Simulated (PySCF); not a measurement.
F3Si, SMILES F[Si](F)F (connectivity only; charge and spin as stated), charge +1, multiplicity 1. Atoms are numbered in the order given.

```xyz
4

F      1.5248     0.0000     0.0000
Si     0.0000     0.0000     0.0000
F     -0.7624     1.3206     0.0000
F     -0.7624    -1.3206     0.0000
```
Charge +1, spin multiplicity 1.

Coordinates come from a TPSSh-D3(BJ)/def2-TZVP optimisation. The spin state was assumed, not searched. The isomer is the one that the SMILES or the coordinates give; other isomers of the formula were not compared.

Level of theory: PySCF 2.14.0 with TDA-PBE/def2-SVPD.

Vertical excitations; the highest root listed may be one member of a degenerate set.  State labels are in the subgroup C2v.

```json
[
 {"state": "S1", "symmetry": "B1", "energy (eV)": "7.71", "λ (nm)": "161", "f": "0.000", "main pairs": "HOMO→LUMO 100 %"},
 {"state": "S2", "symmetry": "A2", "energy (eV)": "8.38", "λ (nm)": "148", "f": "0.000", "main pairs": "HOMO−1→LUMO (degenerate set)"},
 {"state": "S3", "symmetry": "B2", "energy (eV)": "8.38", "λ (nm)": "148", "f": "0.000", "main pairs": "HOMO−2→LUMO (degenerate set)"},
 {"state": "S4", "symmetry": "A2", "energy (eV)": "8.80", "λ (nm)": "141", "f": "0.000", "main pairs": "HOMO→LUMO+1 (degenerate set)"},
 {"state": "S5", "symmetry": "B1", "energy (eV)": "8.80", "λ (nm)": "141", "f": "0.029", "main pairs": "HOMO−3→LUMO (degenerate set)"},
 {"state": "S6", "symmetry": "A1", "energy (eV)": "8.80", "λ (nm)": "141", "f": "0.029", "main pairs": "HOMO−4→LUMO (degenerate set)"},
 {"state": "S7", "symmetry": "B2", "energy (eV)": "9.70", "λ (nm)": "128", "f": "0.117", "main pairs": "HOMO−5→LUMO 98 %"},
 {"state": "S8", "symmetry": "A2", "energy (eV)": "9.77", "λ (nm)": "127", "f": "0.000", "main pairs": "HOMO−3→LUMO+1 (degenerate set)"},
 {"state": "S9", "symmetry": "B2", "energy (eV)": "9.77", "λ (nm)": "127", "f": "0.000", "main pairs": "HOMO−4→LUMO+1 (degenerate set)"},
 {"state": "S10", "symmetry": "B1", "energy (eV)": "9.93", "λ (nm)": "125", "f": "0.007", "main pairs": "HOMO−1→LUMO+1 58 %, HOMO−7→LUMO 40 %"},
 {"state": "T1", "symmetry": "B1", "energy (eV)": "7.38", "λ (nm)": "168", "f": "0", "main pairs": "HOMO→LUMO 100 %"},
 {"state": "T2", "symmetry": "A2", "energy (eV)": "8.01", "λ (nm)": "155", "f": "0", "main pairs": "HOMO−1→LUMO (degenerate set)"},
 {"state": "T3", "symmetry": "B2", "energy (eV)": "8.01", "λ (nm)": "155", "f": "0", "main pairs": "HOMO−2→LUMO (degenerate set)"},
 {"state": "T4", "symmetry": "B1", "energy (eV)": "8.32", "λ (nm)": "149", "f": "0", "main pairs": "HOMO−3→LUMO 100 %"}
]
```
Triplets are in the Tamm–Dancoff approximation.
